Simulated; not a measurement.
# V2CCl2 MXene monolayer in a perpendicular field

Wanted: the out-of-plane response of the V2CCl2 MXene monolayer. A positive field points along +c.

Calculated with an electronic-structure code; plane-wave DFT, PBE-D3(BJ), built-in PAW (set soft_1); PAW set soft_1.

## Step 1: The starting structure

The cell holds 5 atoms: 2 Cl, 2 V and 1 C. Its edges and angles: a = 3.012 Å, b = 3.012 Å, c = 42.376 Å, α = 90.0°, β = 90.0°, γ = 120.0°. Vacuum lies along c.

## Step 2: Relaxation

The starting cell is a guess, so the in-plane lattice and the atoms are relaxed first, with the slab cut off from its images along the normal.

File input.yaml:

```yaml
crystal:
  lattice:
    - [3.012152, 0.0, 0.0]
    - [-1.506076, 2.6086001521, 0.0]
    - [0.0, 0.0, 42.3762756967]
  atoms:
    - { symbol: Cl, position: [0.3333333333, 0.6666666667, 0.4330253119] }
    - { symbol: V, position: [0.6666666667, 0.3333333333, 0.4719532944], spin: 2.0 }
    - { symbol: C, position: [0.0, 0.0, 0.5] }
    - { symbol: V, position: [0.3333333333, 0.6666666667, 0.5280467056], spin: 2.0 }
    - { symbol: Cl, position: [0.6666666667, 0.3333333333, 0.5669746881] }
  periodic: [true, true, false]
magnetization:
  spin_polarized: true
kpoints:
  mp_grid: { grid: [12, 12, 1] }
hamiltonian:
  xc: pbe
  dispersion: d3bj
  pseudopotentials: { kind: paw, paw: { folder: soft_1 } }
scf:
  occupations: { method: fermi_dirac, width: 0.05 }
  convergence: { dr2_threshold: 1.0e-09 }
relax:
  f_tol: 0.004
  max_steps: 90
  cell: {}
output:
  write_potential: true
  write_density: true
  volumetric_format: npy
```

The run is started by

```sh
$ dft run input.yaml --threads 2 --pin off --max-ram 3072MiB --backend cpu --events-out ev --progress --plain --runs-dir out
```

Numbers of over 12 decimals in the logs are rounded to 6 here.

Log:

```text
Warning: relax.cell: scf.convergence.dr2_threshold = 1e-9 eV is looser than the 2.03462426171e-10 eV advised for a relaxation that steers and ends on the stress (1e-10 eV for each atom of the cell: 5, times the square of relax.cell.stress_2d_tol = 0.05 N/m over 15.7 Å (the atoms' height at the walk's start and 5 Å past either face), 3.190e-2 GPa, over a crystal's default 0.05). What an SCF threshold leaves in a stress goes as its square root, and in the free energy as the threshold itself, and one threshold admits the most on a small cell: [figures from the program's tests cut] Set scf.convergence.dr2_threshold to 2.03462426171e-10 eV or tighter. [rest of the remark cut]
Engine: dft, x86_64-unknown-linux-gnu
Pseudopotentials: kind: paw
Pseudopotential: Cl, paw, valence charge 7, recommended cutoff 420 eV (normal), soft_1/Cl.paw
Pseudopotential: V, paw, valence charge 13, recommended cutoff 420 eV (normal), soft_1/V.paw
Pseudopotential: C, paw, valence charge 4, recommended cutoff 420 eV (normal), soft_1/C.paw
Functional definition: PBE
  parameter kappa = 0.804
  parameter beta = 0.066725
  exchange = pbe_x(kappa = kappa, mu = beta*pi^2/3)
  correlation = pbe_c(beta = beta)
Crystal: 5 atoms, lattice volume = 332.972 Å³
Basis set: ecut = 420 eV, 6273 PW (Γ), exchange–correlation on 48×48×576 points (8 copies of the dense FFT grid, shifted against one another)
Bands: 29, of which v1, the nominal top of the filled ones, is band 22 counted from 1 (21 counted from 0)
Symmetry: 12 space group operations
Space group: P-3m1 (ITA 164), of the structure as read, at distance tolerance 6.9e-5 Å
Magnetic group: BNS 164.85 (UNI 1315), of the structure as read, at distance tolerance 6.9e-5 Å
k-points: 19 of 144
Non-local potential: Cl, projectors of the file, l = 0: 2, l = 1: 2, l = 2: 1
Non-local potential: V, projectors of the file, l = 0: 3, l = 1: 2, l = 2: 3, l = 3: 1
Non-local potential: C, projectors of the file, l = 0: 2, l = 1: 2, l = 2: 1
PAW form: soft (Blöchl's): semilocal exchange-correlation on the pseudo side does not see the compensation charge
PAW one-centre angular grid: Cl, 110 points (default); XC on 64 Gauss nodes
PAW one-centre angular grid: V, 590 points (default); XC on 64 Gauss nodes
PAW one-centre angular grid: C, 110 points (default); XC on 64 Gauss nodes
Initial density: superposition of atomic densities (neutral atoms: chi_scale 0, normalization atom)
Starting moments: Σ|m| = 4 μB on 2 of 5 sites
Initial wavefunctions: pseudopotential atomic-orbital guess
Functional: x = pbe(κ = 0.804, μ = 0.219515), c = pbe(β = 0.066725)
SCF iter   1: F=—  HF=-8243.868598 eV  |F-HF|=—  |Δ(HF+E_count)|=         —  Δρ=3.39e-2 (↑3.39e-2 ↓2.45e-2)  dr2=2.22e1  dr2_m=6.84e-1  M=2.407 μB ∫|m|=2.782 μB  β_m=0.30  ethr=3.10e-3  ⟨swp⟩=16.9  Hψ=9257  notcnv=0
Mixer restart at iter 1: flushing history
preconditioner: auto → LDOS  [metal: Δε(μ)=0.045 eV  Ē_g=9.120 eV  σ=0.050 eV  W_gap=0.22  n_scr=26 (ndim 8)  ℏωp=10.8 eV  f_vac=0.778  D(μ)=2.67/eV (n_scr^D=16)]
spin=Collinear: LDOS preconditioning applied to the charge; magnetization (m = ρ↑ − ρ↓) channel mixes plain (no charge-response kernel on spin).
SCF iter   2: F=—  HF=-8240.471003 eV  |F-HF|=—  |Δ(HF+E_count)|=    3.40e0  Δρ=2.00e-2 (↑2.00e-2 ↓1.45e-2)  dr2=5.90e0  dr2_m=3.65e-1  M=2.340 μB ∫|m|=2.653 μB  β_m=0.47  ethr=3.10e-3  ⟨swp⟩=4.1  Hψ=2520  notcnv=0  defer=34
SCF iter   3: F=—  HF=-8239.561034 eV  |F-HF|=—  |Δ(HF+E_count)|=   9.10e-1  Δρ=6.20e-3 (↑6.03e-3 ↓6.20e-3)  dr2=5.21e-2  dr2_m=9.55e-2  M=2.073 μB ∫|m|=2.339 μB  β_m=0.67  ethr=3.10e-3  ⟨swp⟩=3.8  Hψ=2523  notcnv=0  defer=38
SCF iter   4: F=—  HF=-8240.261552 eV  |F-HF|=—  |Δ(HF+E_count)|=         —  Δρ=1.80e-2 (↑1.80e-2 ↓1.46e-2)  dr2=7.40e-2  dr2_m=8.04e-1  M=0.685 μB ∫|m|=0.899 μB  β_m=1.00  ethr=1.18e-4  ⟨swp⟩=4.4  Hψ=3198  notcnv=0  defer=31  κ⁻¹=2.3e-3(r=2)
SCF iter   5: F=—  HF=-8240.014340 eV  |F-HF|=—  |Δ(HF+E_count)|=   2.47e-1  Δρ=1.97e-3 (↑1.85e-3 ↓1.97e-3)  dr2=5.16e-2  dr2_m=3.53e-3  M=0.625 μB ∫|m|=0.701 μB  β_m=0.67  ethr=1.14e-4  ⟨swp⟩=4.0  Hψ=2805  notcnv=0  defer=31
SCF iter   6: F=—  HF=-8240.009690 eV  |F-HF|=—  |Δ(HF+E_count)|=   4.65e-3  Δρ=1.51e-3 (↑1.51e-3 ↓4.55e-4)  dr2=2.38e-2  dr2_m=1.22e-3  M=0.585 μB ∫|m|=0.637 μB  β_m=0.61  ethr=1.14e-4  ⟨swp⟩=5.4  Hψ=3096  notcnv=0
SCF iter   7: F=—  HF=-8240.011882 eV  |F-HF|=—  |Δ(HF+E_count)|=   2.19e-3  Δρ=6.30e-4 (↑6.30e-4 ↓2.29e-4)  dr2=2.74e-3  dr2_m=4.00e-4  M=0.575 μB ∫|m|=0.618 μB  β_m=0.68  ethr=5.41e-5  ⟨swp⟩=2.8  Hψ=2009  notcnv=0
SCF iter   8: F=—  HF=-8240.013111 eV  |F-HF|=—  |Δ(HF+E_count)|=   1.23e-3  Δρ=3.39e-4 (↑1.81e-4 ↓3.39e-4)  dr2=1.13e-3  dr2_m=5.26e-5  M=0.555 μB ∫|m|=0.586 μB  β_m=0.57  ethr=6.22e-6  ⟨swp⟩=3.3  Hψ=2524  notcnv=0
SCF iter   9: F=—  HF=-8240.013126 eV  |F-HF|=—  |Δ(HF+E_count)|=   1.44e-5  Δρ=2.19e-4 (↑1.25e-4 ↓2.19e-4)  dr2=4.36e-4  dr2_m=4.35e-5  M=0.549 μB ∫|m|=0.578 μB  β_m=0.78  ethr=2.57e-6  ⟨swp⟩=2.6  Hψ=1472  notcnv=0
SCF iter  10: F=—  HF=-8240.013185 eV  |F-HF|=—  |Δ(HF+E_count)|=   5.91e-5  Δρ=4.79e-5 (↑3.75e-5 ↓4.79e-5)  dr2=2.32e-5  dr2_m=1.12e-6  M=0.537 μB ∫|m|=0.564 μB  β_m=0.70  ethr=9.92e-7  ⟨swp⟩=3.3  Hψ=2261  notcnv=0
SCF iter  11: F=—  HF=-8240.013176 eV  |F-HF|=—  |Δ(HF+E_count)|=   8.31e-6  Δρ=1.34e-5 (↑1.34e-5 ↓1.30e-5)  dr2=6.21e-7  dr2_m=3.55e-7  M=0.538 μB ∫|m|=0.566 μB  β_m=0.77  ethr=5.26e-8  ⟨swp⟩=3.8  Hψ=2551  notcnv=0
SCF iter  12: F=—  HF=-8240.013177 eV  |F-HF|=—  |Δ(HF+E_count)|=   7.66e-7  Δρ=6.08e-6 (↑5.85e-6 ↓6.08e-6)  dr2=5.66e-7  dr2_m=4.46e-8  M=0.538 μB ∫|m|=0.566 μB  β_m=0.78  ethr=1.41e-9  ⟨swp⟩=3.8  Hψ=2647  notcnv=0
SCF iter  13: F=—  HF=-8240.013177 eV  |F-HF|=—  |Δ(HF+E_count)|=   2.32e-7  Δρ=1.33e-6 (↑1.33e-6 ↓6.91e-7)  dr2=1.21e-8  dr2_m=1.70e-9  M=0.537 μB ∫|m|=0.566 μB  β_m=0.75  ethr=1.29e-9  ⟨swp⟩=2.8  Hψ=2019  notcnv=0
SCF iter  14: F=—  HF=-8240.013178 eV  |F-HF|=—  |Δ(HF+E_count)|=   2.82e-8  Δρ=3.93e-7 (↑3.93e-7 ↓3.54e-7)  dr2=8.20e-10  dr2_m=1.71e-10  M=0.537 μB ∫|m|=0.566 μB  β_m=0.82  ethr=2.75e-11  ⟨swp⟩=4.0  Hψ=2746  notcnv=0
SCF iter  15: F=-8240.013178 eV  HF=-8240.013178 eV  |F-HF|=7.55e-10  |Δ(HF+E_count)|=   8.68e-9  Δρ=9.10e-8 (↑9.10e-8 ↓8.25e-8)  dr2=3.46e-11  dr2_m=1.13e-11  M=0.537 μB ∫|m|=0.566 μB  ethr=1.86e-12  ⟨swp⟩=8.3  Hψ=8416  notcnv=0
SCF 1 converged in 15 iterations: F = -8240.013178 eV  dr2 = 3.46e-11
  greatest PAW one-centre occupation: 1.000 electrons in one spin orbital (limit 2), on the V atom at site 3 (counted from 0), in its partial waves of l = 0
[...]
relax step   6: F+E_penalty+E_count = -8240.83624193 eV  Δ(F+E_penalty+E_count) = -8.134e-3 eV  max|allowed force component| = 3.977e-3 eV/Å  Δτ_max = 0.0000 Å  P = +0.061 N/m  Ω = 360.566 Å³  fix = [c, alpha, beta]  reactions: c +0.000 N/m  stress off target by 6.15e-2 N/m on what of the cell is left free  SCF on the basis re-selected at this cell (its energy is not comparable with the rows above)  (7 SCF iters)
[...]
relax step   7: F+E_penalty+E_count = -8240.83620424 eV  Δ(F+E_penalty+E_count) = +3.770e-5 eV  max|allowed force component| = 2.564e-4 eV/Å  Δτ_max = 0.0010 Å  P = +0.002 N/m  Ω = 360.845 Å³  energy of the carried Pulay correction = -5.421e-5 eV  fix = [c, alpha, beta]  reactions: c +0.000 N/m  (8 SCF iters, accepted)
iter 1 solved again at ethr=2.29e-7 eV; its pass at ethr=3.10e-3 eV (dr2=1.01e-4 eV) is discarded
SCF iter   1: F=—  HF=-8240.835716 eV  |F-HF|=—  |Δ(HF+E_count)|=         —  Δρ=1.23e-5 (↑1.23e-5 ↓1.23e-5)  dr2=5.27e-8  dr2_m=4.34e-11  M=-0.000 μB ∫|m|=0.000 μB  β_m=0.65  ethr=2.29e-7  ⟨swp⟩=6.6  Hψ=14520  notcnv=0
eigensolver tolerance schedule: the retry pair's looser diagonalisation over-reported the residual by 1915.42 of it (diagonalisation noise at 0.17 of the residual, at the tolerance the schedule requests for it); recorded, not acted on — ethr = c·dr2/N_el stays at c = 1.0e-1
preconditioner: auto → LDOS  [metal: Δε(μ)=0.104 eV  Ē_g=8.160 eV  σ=0.050 eV  W_gap=0.39  n_scr=22 (ndim 8)  ℏωp=10.3 eV  f_vac=0.792  D(μ)=2.65/eV (n_scr^D=14)]
spin=Collinear: LDOS preconditioning applied to the charge; magnetization (m = ρ↑ − ρ↓) channel mixes plain (no charge-response kernel on spin).
SCF iter   2: F=—  HF=-8240.836128 eV  |F-HF|=—  |Δ(HF+E_count)|=   4.12e-4  Δρ=4.34e-6 (↑4.34e-6 ↓4.34e-6)  dr2=1.91e-8  dr2_m=3.12e-11  M=-0.000 μB ∫|m|=0.000 μB  β_m=0.54  ethr=1.20e-10  ⟨swp⟩=5.1  Hψ=3632  notcnv=0
SCF iter   3: F=—  HF=-8240.836201 eV  |F-HF|=—  |Δ(HF+E_count)|=   7.31e-5  Δρ=2.22e-6 (↑2.22e-6 ↓2.22e-6)  dr2=1.98e-9  dr2_m=2.20e-11  M=-0.000 μB ∫|m|=0.000 μB  β_m=0.61  ethr=4.35e-11  ⟨swp⟩=3.7  Hψ=2289  notcnv=0
iter 4 met the thresholds in force, and the SCF goes on: an eigenvalue changes by 0.87 meV, over its tolerance of 0.05 meV (output.eigenvalues, Limitations)
SCF iter   4: F=-8240.836252 eV  HF=-8240.836242 eV  |F-HF|=1.01e-5  |Δ(HF+E_count)|=   4.02e-5  Δρ=6.78e-7 (↑6.78e-7 ↓6.75e-7)  dr2=2.43e-10  dr2_m=3.92e-12  M=-0.000 μB ∫|m|=0.000 μB  β_m=0.63  ethr=2.27e-12  ⟨swp⟩=14.2  Hψ=9771  notcnv=0
iter 5 met the thresholds in force, and the SCF goes on: an eigenvalue changes by 0.20 meV, over its tolerance of 0.05 meV (output.eigenvalues, Limitations)
SCF iter   5: F=-8240.836252 eV  HF=-8240.836251 eV  |F-HF|=6.96e-7  |Δ(HF+E_count)|=   9.45e-6  Δρ=1.17e-7 (↑1.17e-7 ↓1.07e-7)  dr2=4.76e-11  dr2_m=2.26e-12  M=-0.000 μB ∫|m|=0.000 μB  β_m=1.00  ethr=1.00e-12  ⟨swp⟩=9.9  Hψ=7774  notcnv=0
Mixer restart at iter 5: flushing history
SCF iter   6: F=-8240.836252 eV  HF=-8240.836252 eV  |F-HF|=2.18e-10  |Δ(HF+E_count)|=   6.96e-7  Δρ=7.25e-8 (↑7.07e-8 ↓7.25e-8)  dr2=3.62e-10  dr2_m=1.26e-12  M=-0.000 μB ∫|m|=0.000 μB  ethr=1.00e-12  ⟨swp⟩=9.1  Hψ=7499  notcnv=0
the starting moments were not kept: the SCF closed with an absolute magnetisation of 7.5e-6 μB, where they sum to 4 μB in size (2 sites). That is at most 0.1 of that sum. Measured as dr2_m measures the in/out step, that magnetisation stands 2.2e-11 eV from none, at or under the dr2_threshold of 1.0e-9 eV: it is no larger than a step whose dr2_m would equal this threshold.
SCF 8 converged in 6 iterations: F = -8240.836252 eV  dr2 = 3.62e-10
relax step   8: F+E_penalty+E_count = -8240.83625171 eV  Δ(F+E_penalty+E_count) = -4.747e-5 eV  max|allowed force component| = 2.778e-4 eV/Å  Δτ_max = 0.0000 Å  P = +0.002 N/m  Ω = 360.845 Å³  fix = [c, alpha, beta]  reactions: c +0.000 N/m  stress off target by 2.18e-3 N/m on what of the cell is left free  SCF on the basis re-selected at this cell (its energy is not comparable with the rows above)  (6 SCF iters)
basis re-selected at this cell: Δ(F+E_penalty+E_count) = -4.747e-5 eV, ΔP = +0.000 N/m vs the last step (what re-selecting the basis moved, of the pressure what is left beyond the Pulay correction that the steps carried, after the strain that the cell walked since its last selection, with what the two solves' SCF thresholds leave and, on support functions, any second-order correction that the steps lacked; it is no m [...]
SCF converged after 6 iterations
an eigenvalue changed by more than its tolerance at an iteration that met the thresholds in force, so the SCF went on 2 times, its first undamped step at iteration 5: the last check found none over its tolerance
Magnetization: -0.0000 μB (22.0000 up, 22.0000 down)
Absolute magnetization: 0.0000 μB (∫|ρ↑−ρ↓|, with the PAW one-centre terms)
Spin contamination: 0.0000 ħ² per cell (⟨S²⟩ above its minimum at these occupations)
Per-site moments (μB) at R_I (Å): [(-2.56024156486412e-8, 1.017276), (-2.7277163999484592e-6, 0.845903), (3.3080375341305284e-7, 0.845903), (-2.7277164000178863e-6, 0.845903), (-2.560241557364376e-8, 1.017276)]
Free energy (F): -8240.836252 eV
Harris-Foulkes:  -8240.836252 eV  (|F-HF|=2.18e-10)
Internal energy: -8240.814082 eV  (E = F + TS)
E sigma→0 (E₀):  -8240.825167 eV
Entropy (-TS):   -0.022170 eV (-4.434 meV/atom)
Fermi energy:    -4.528211 eV
--- Per-component energies (eV) ---
  E_band       = -1108.173968
  E_kinetic    = 988.112799
  E_local      = -179987.422779  (includes V_loc(G=0)·N_el)
  E_nonlocal   = 248.663777
  E_hartree    = 89333.436631
  E_xc         = -494.560530
  E_vxc        = -585.570463  (∫ρ·V_xc dr)
  E_paw        = -3669.470187  (= ΣΔE_a)
  E_vpaw       = -438.828730  (= ΣTr[D̂ρ^β])
  E_aug_tail   = 0.002292  (compensation charges beyond the density's cutoff)
  E_ewald      = 85341.989553
  E_disp       = -1.565636  (pairwise vdW)
  E_smearing   = -0.022170  (= −TS)
  E_closure    = -0.000000  (closes the sum)
  Σ components = -8240.836252   (vs F -8240.836252, Δ=0.00e0)
--- Forces (eV/Å), atoms counted from 1 ---
  atom   1  Cl     0.00000000     0.00000000     0.00027776
  atom   2  V     -0.00000000    -0.00000000     0.00020989
  atom   3  C      0.00000000     0.00000000     0.00000000
  atom   4  V      0.00000000     0.00000000    -0.00020989
  atom   5  Cl    -0.00000000    -0.00000000    -0.00027776
  max |Σ_I F_I| component: 3.47e-17 eV/Å
--- 2D stress c σ (N/m, compression-positive) ---
        0.002177       0.000000       0.000000
        0.000000       0.002177      -0.000000
        0.000000      -0.000000       0.000000
  P = ½ c Tr σ = 0.0022 N/m
--- Band table (eV; the first three rows and the last of 38) ---
  k-point 0 ↑: bands = [... 18 lower, -6.7504, -6.7504, -5.9552, -5.9552, -4.6415, -3.7697, -3.7697, -3.6072, ... 3 higher]
  k-point 1 ↑: bands = [... 18 lower, -7.2951, -6.9896, -5.9221, -5.7514, -4.6240, -3.8901, -3.7622, -3.5648, ... 3 higher]
  k-point 2 ↑: bands = [... 18 lower, -7.9060, -7.3736, -6.1207, -5.4055, -4.5887, -4.0501, -3.7431, -3.4309, ... 3 higher]
  k-point 18 ↓: bands = [... 18 lower, -9.1678, -7.8679, -5.1502, -4.9249, -4.9249, -3.4877, -3.4877, -3.2869, ... 3 higher]
  the weakly bound empty levels are not read free of the cell's end (no_gap_told)
--- Relaxed structure (6 steps of the walk, 6 accepted, 2 SCFs on fresh bases) ---
  F+E_penalty+E_count = -8240.83625171 eV   max|allowed force component| = 2.778e-4 eV/Å   (the final SCF, on the basis selected at the relaxed cell)
  cell:  # Å, volume = 360.8454 Å³
    - [3.135696, 0.0, 0]
    - [-1.567848, 2.715592, 0]
    - [0, 0, 42.3762756967]
  atoms:
    - { symbol: Cl, position: [0.333333, 0.666667, 0.437753] }
    - { symbol: V, position: [0.666667, 0.333333, 0.477271] }
    - { symbol: C, position: [0, 0, 0.5] }
    - { symbol: V, position: [0.333333, 0.666667, 0.522729] }
    - { symbol: Cl, position: [0.666667, 0.333333, 0.562247] }
```

It took 2.5 min on 2 threads of Intel Xeon Platinum 8259CL at 2.50GHz (Skylake/Cascade Lake), shared host; peak memory 0.9 GiB.

The steps of the relaxation:

| step | energy less that of the first step (eV) | largest force component (eV/Å) | volume (Å³) |
| --- | --- | --- | --- |
| 1 | 0.0000 | 3.0402 | 332.97 |
| 2 | -0.7803 | 0.9078 | 354.80 |
| 3 | -0.8118 | 0.2462 | 359.79 |
| 4 | -0.8148 | 0.0489 | 360.72 |
| 5 | -0.8149 | 0.0021 | 360.57 |
| 6* | -0.8231 | 0.0040 | 360.57 |
| 7 | -0.8230 | 0.0003 | 360.85 |
| 8* | -0.8231 | 0.0003 | 360.85 |

Relaxation steps marked * repeat the geometry before them on a plane-wave basis chosen anew for their cell, so energy and pressure can jump there.

The run keeps the 12 symmetry operations that it works with, so distortions that break them were not tested.

| cell as run | before | after | change |
| --- | --- | --- | --- |
| a (Å) | 3.012 | 3.136 | +4.1 % |
| b (Å) | 3.012 | 3.136 | +4.1 % |

The atoms that moved most (Å, along periodic axes as changes of fractional coordinates times the final cell, across vacuum about the mean position):

| atom | dx | dy | dz | length |
| --- | --- | --- | --- | --- |
| V2 | 0.000 | 0.000 | 0.225 | 0.225 |
| V4 | 0.000 | 0.000 | -0.225 | 0.225 |
| Cl5 | 0.000 | 0.000 | -0.200 | 0.200 |
| Cl1 | 0.000 | 0.000 | 0.200 | 0.200 |

Final coordinates:

```xyz
5
Lattice="3.1357 0.0000 0.0000 -1.5678 2.7156 0.0000 0.0000 0.0000 42.3763" Properties=species:S:1:pos:R:3
Cl    0.0000    1.8104   18.5504
V     1.5678    0.9052   20.2249
C     0.0000    0.0000   21.1881
V     0.0000    1.8104   22.1513
Cl    1.5678    0.9052   23.8259
```

This step gave:

- energy at zero smearing: -8240.8252 eV

The lattice constant a goes from 3.012 to 3.136 Å.

(Continued in part 2 of 2.)

[Logs are printed without paths, hosts, clocks, repeated set-up lines and the standing remarks that a program may print on its own settings, such as how far it seeks lower states.]

[Hosts, paths, dates, database ids (printed as entryN), source tags and the programs' standing remarks are cut or masked in the printed files.]

[Maps of the electrostatic potential energy from the program leave out the sawtooth potential of an applied field or a dipole correction, so their vacuum need not be flat; planar profiles and work functions include it.]
